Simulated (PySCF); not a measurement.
Gas-phase reaction: (CH3)3SiH + CH3SiH3 → 2 (CH3)2SiH2

Energies from PySCF, thermal terms from the rigid-rotor harmonic-oscillator model, ideal gas at 1 bar. † marks an energy on the PBE0/def2-TZVP geometry and frequencies; other levels use their own. MP2 and CCSD(T) freeze the core. 6-31G* has spherical d functions here. All species are closed-shell singlets. MP2 isn't extrapolated to the basis-set limit. CCSD(T) isn't extrapolated to the basis-set limit.

```csv
level,"ΔH°(298 K), kJ"
BLYP/def2-TZVP†,(withheld)
CCSD(T)/def2-SVP†,(withheld)
HF/6-31G*,0
HF/def2-TZVP†,0
MP2/def2-TZVPP†,2
```

Problem. What belongs in the gaps?

Solution. 
- BLYP/def2-TZVP†, ΔH°(298 K), kJ: 0
- CCSD(T)/def2-SVP†, ΔH°(298 K), kJ: 2
